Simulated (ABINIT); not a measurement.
A self-consistent single point of YN (P1, 2 atoms in the cell) with ABINIT.

Computed with PBEsol, norm-conserving pseudopotentials (PseudoDojo nc-sr-04 PBEsol standard) (plane waves; ABINIT).

```xyz
2
Lattice="0.0000 2.4400 2.4400 2.4400 0.0000 2.4400 2.4400 2.4400 0.0000" Properties=species:S:1:pos:R:3 pbc="T T T"
Y      0.0316    -0.0163    -0.0369
N      2.4084     2.4563     2.4769
```

Reference input (self-consistent single point, DFT, PBE, plane waves, norm-conserving pseudopotentials (PseudoDojo nc-sr-05 PBE standard)): pseudos = [Y.upf, N.upf]; ecut = 84 Ry; ixc = 11; occopt = 3; tsmear = 0.05 eV; ngkpt = 7 7 7; nshiftk = 1; shiftk = 0 0 0; potentials = PseudoDojo nc-sr-05 PBE standard; nband = 13; kptopt = 1; nstep = 60. This run's input differs from it in these lines:

```diff
@@ -1,2 +1,2 @@
-# YN, PseudoDojo nc-sr-05 PBE standard
+# YN, PseudoDojo nc-sr-04 PBEsol standard
 pp_dirpath "./"
@@ -17,3 +17,3 @@
 ecut 84 Ry
-ixc 11
+ixc -116133
 occopt 3
```

Its files differ too (potentials: PseudoDojo nc-sr-05 PBE standard → PseudoDojo nc-sr-04 PBEsol standard).

The program printed (abridged):

```
--- !BeginCycle
solver: {iscf: 7, nstep: 60, nline: 4, wfoptalg: 0, }
tolerances: {tolvrs: 1.00E-10, }
...

     iter   Etot(hartree)      deltaE(h)  residm     vres2
 ETOT  1  -51.027087800575    -5.103E+01 1.236E-01 1.263E+03
 ETOT  2  -50.691458803446     3.356E-01 8.439E-02 3.147E+03
 ETOT  3  -51.248247994057    -5.568E-01 1.314E-02 2.630E+01
 ETOT  4  -51.253494169144    -5.246E-03 2.946E-02 1.708E+00
 ETOT  5  -51.252972176909     5.220E-04 3.252E-03 3.546E+00
   [... 3 lines left out ...]
 ETOT  9  -51.253670567909    -2.128E-09 5.840E-04 1.146E-06
 ETOT 10  -51.253670568059    -1.506E-10 5.734E-04 2.758E-09
 ETOT 11  -51.253670568060    -1.918E-13 3.373E-04 9.506E-10
 ETOT 12  -51.253670568060    -4.476E-13 3.340E-04 2.190E-11
 At SCF step   12       vres2   =  2.19E-11 < tolvrs=  1.00E-10 =>converged.

 Cartesian components of stress tensor (hartree/bohr^3)
  sigma(1 1)=  6.55972468E-05  sigma(3 2)=  2.49659843E-06
  sigma(2 2)=  8.77967434E-05  sigma(3 1)= -4.49568071E-06
  sigma(3 3)=  5.51647645E-05  sigma(2 1)= -2.24880067E-06

 ----iterations are completed or convergence reached----

 reduced coordinates (array xred) for    2 atoms
       0.982608999979      0.002272000000      0.010698000000
       0.517390999989      0.497727999989      0.489301999989
 cartesian forces (eV/Angstrom) at end:
    1     -0.09844362264448     0.04285106719362     0.12412387813670
    2      0.09844362264448    -0.04285106719362    -0.12412387813670
 frms,max,avg= 9.4752481E-02 1.2412388E-01   2.233E-07  1.364E-08 -6.501E-08 e/A
   [... lines left out ...]
 Fermi (or HOMO) energy (eV) =   8.97701   Average Vxc (eV)= -11.67816
   [... lines left out ...]
total_energy        : -5.12536705680601E+01
total_energy_eV     : -1.39468330406147E+03
band_energy         : -3.66098671301551E+00
...

-Cartesian components of stress tensor (GPa)         [Pressure= -2.0453E+00 GPa]
- sigma(1 1)=  1.92993731E+00  sigma(3 2)=  7.34524493E-02
- sigma(2 2)=  2.58306894E+00  sigma(3 1)= -1.32267471E-01
- sigma(3 3)=  1.62300313E+00  sigma(2 1)= -6.61619888E-02

 Calculation completed.
```

The run converged in 12 iterations. Against the reference run the pressure goes from 2.96 to -2.05 GPa, the largest force goes from 0.185 to 0.164 eV/Å and the gap on the mesh goes from 0.541 to 0.472 eV.

The starting cell has typed, rounded lattice constants, without a prior relaxation at this level. Its atoms were displaced at random from the sites of space group no. 225.

Cost on one core of a shared machine: roughly 4 min.
